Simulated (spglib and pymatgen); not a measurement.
## GaH3NF3 in Aem2

Space group Aem2 (No. 39); a = 5.5844 Å, b = 5.5201 Å, c = 9.6488 Å, α = β = γ = 90.00°

```tsv
atom	site	symmetry	x	y	z
Ga	4c	.m.	0.2501	0.2500	0.3912
H	4c	.m.	0.0346	0.2500	0.6273
H	8d	1	0.7116	0.0981	0.1380
N	4c	.m.	0.2120	0.2500	0.5956
F	4b	..2	0.5000	0.5000	0.3984
F	4a	..2	0.0000	0.0000	0.3754
F	4c	.m.	0.2741	0.2500	0.1976
```

Problem. Do the factor-group analysis of the Γ-point phonons.

Solution. Point group mm2, 16 atoms in the primitive cell, 48 modes. Γ = 13A1 + 9A2 + 15B1 + 11B2. Acoustic: A1 + B1 + B2. IR active: 12A1 + 14B1 + 10B2. Raman active: 12A1 + 9A2 + 14B1 + 10B2. Silent: none. (Labels as in phonopy's character tables, standard setting.)

Coordinates from mp-643759 of the Materials Project (computed, not measured). Worked out with spglib and pymatgen to 0.01 Å.
